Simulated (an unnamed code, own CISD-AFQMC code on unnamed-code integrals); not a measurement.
HFOSi, SMILES `O[Si]F` (lower singlet; H–O–Si–F torsion 0°) (charge 0, multiplicity 1). This singlet lies 3.05 eV below the relaxed triplet at the level composite: frozen-core CCSD(T) with HF/cc-pVQZ and the correlation energy extrapolated as X^-3 from cc-pVTZ and cc-pVQZ, plus CCSDT(Q) minus CCSD(T) in cc-pVDZ // PBE0-D3(BJ)/def2-TZVP (unnamed code).

Cartesian coordinates (Å):
```xyz
4

O     -0.9302     0.3259     0.0272
Si     0.6224     0.8455     0.0294
F      1.4331    -0.5550    -0.0443
H     -1.1253    -0.6164    -0.0124
```
Charge 0, spin multiplicity 1.

Frozen-core correlation energies in cc-pVDZ at a geometry from PBE0-D3(BJ)/def2-TZVP, on an HF energy of -463.89129 Ha (<S^2> = 0.00). Wave-function levels are from the unnamed code, the walk from an own CISD-AFQMC code on the unnamed code integrals (time step 0.005/Ha, trial state from CCSD amplitudes, largest double 0.11).

```csv
level,correlation energy (mHa)
MP2,-454.7
CCSD,-470.8
CCSD(T),-480.7
CCSDT(Q),-482.6
```

Q: What correlation energy does phaseless AFQMC give, and where does it lie among these levels?

A: -482.4 ± 0.4 mHa (one standard error). AFQMC minus each level: MP2 -27.7 mHa, CCSD -11.7 mHa, CCSD(T) -1.7 mHa, CCSDT(Q) +0.2 mHa.
